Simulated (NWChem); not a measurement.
A series in which one site is exchanged, each optimised at PBE0/def2-SVP with NWChem, gas phase unless a solvent is named. All stand in one matching conformer (torsions within 35°), which need not be the lowest. 

A: C=CC(F)F (C3H4F2; site = C)
B: C=C[SiH](F)F (C₂H₄F₂Si; site = Si)
C: C=[CH][GeH]([F])[F] (C$_{2}$H$_{4}$F$_{2}$Ge; site = Ge)

Task: Rank them by dipole (D), PBE0/def2-SVP, lowest first.

Result: A (1.99), B (2.28), C (3.10)
